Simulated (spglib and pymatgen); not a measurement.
**MnSeO$_{5}$: a form to analyse**

Space group C2/c (No. 15); a = 6.907 Å, b = 8.523 Å, c = 7.028 Å, α = γ = 90.00°, β = 114.08°

```csv
atom,site,symmetry,x,y,z
Mn,4b,-1,0.0000,0.5000,0.0000
Se,4e,2,0.0000,0.1713,0.2500
O,8f,1,0.0969,0.2791,0.1085
O,8f,1,0.1879,0.0541,0.4181
O,4e,2,0.0000,0.5662,0.2500
```

**Question.** Compute the powder pattern for neutron radiation (λ = 1.5401 Å).

**Answer.** Simulated powder pattern, neutron, λ = 1.5401 Å (kinematic, ideal powder, no thermal factors, coherent scattering alone; the 30 strongest lines at most, above 1 %, up to 2θ = 90°):

```tsv
2θ (°)	I/Imax (%)	hkl
18.38	65	(-1 1 1)
25.06	58	(021)
25.69	68	(111)
30.55	42	(-2 0 2)
33.44	53	(-2 2 1)
35.37	44	(220)
37.27	100	(-2 2 2)
37.74	54	(112)
39.60	83	(131)
40.90	33	(-1 3 2)
45.60	49	(-2 2 3)
47.95	37	(202)
48.69	36	(132)
52.20	35	(-3 3 2)
61.35	33	(043)
62.74	19	(-1 3 4)
63.60	39	(-4 0 4)
68.01	38	(-1 5 3)
68.51	52	(-3 5 1)
70.55	20	(421)
70.83	25	(-4 4 1)
76.62	19	(-5 3 2)
76.65	22	(153)
77.10	19	(-3 3 5)
77.51	55	(402)+(261)
78.06	34	(-5 3 3)
78.65	19	(-1 5 4)
79.80	23	(-2 6 3)
84.37	22	(-6 0 2)
89.69	20	(154)
```

Structure: Materials Project mp-1103909, relaxed with DFT. Worked out with spglib and pymatgen to 0.01 Å.
